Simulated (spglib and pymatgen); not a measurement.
**CsCd(NO2)3 in R3**

```cif
data_Cd3Cs3N9O18
_chemical_formula_sum 'Cs3 Cd3 N9 O18'
_space_group_name_H-M_alt 'R3 :H'
_space_group_IT_number 146
_space_group_name_Hall 'R 3'
_cell_length_a 7.91986
_cell_length_b 7.91986
_cell_length_c 9.62111
_cell_angle_alpha 90.000
_cell_angle_beta 90.000
_cell_angle_gamma 120.000
loop_
_atom_site_label
_atom_site_type_symbol
_atom_site_symmetry_multiplicity
_atom_site_Wyckoff_symbol
_atom_site_fract_x
_atom_site_fract_y
_atom_site_fract_z
_atom_site_occupancy
Cs1 Cs 3 a 0.00000 0.00000 0.44527 1
Cd1 Cd 3 a 0.00000 0.00000 0.98026 1
N1 N 9 b 0.38780 0.20665 0.13895 1
O1 O 9 b 0.38332 0.10404 0.03846 1
O2 O 9 b 0.23678 0.22148 0.15723 1
```

Question: Which tensor components does the point group allow?

Answer: 
```
Item                                                                                                                  Value
------------------------  -------------------------------------------------------------------------------------------------
Point group                                                                                                               3
Centre of inversion                                                                                                      no
Chiral (Sohncke) group                                                                                                  yes
Spontaneous polarisation                                                                              allowed, components z
Dielectric tensor                                                                     2 independent; non-zero ε11, ε22, ε33
Piezoelectric tensor                6 independent; non-zero d11, d12, d14, d15, d16, d21, d22, d24, d25, d26, d31, d32, d33
Elastic tensor            7 independent; non-zero C11, C12, C13, C14, C15, C22, C23, C24, C25, C33, C44, C46, C55, C56, C66
```

(Cartesian frame: a along x, b in the xy plane; Voigt indices.)

The structure is the DFT-relaxed one (GGA, GGA+U or r2SCAN) of Materials Project entry mp-6628. (spglib and pymatgen; tolerance 0.01 Å.)
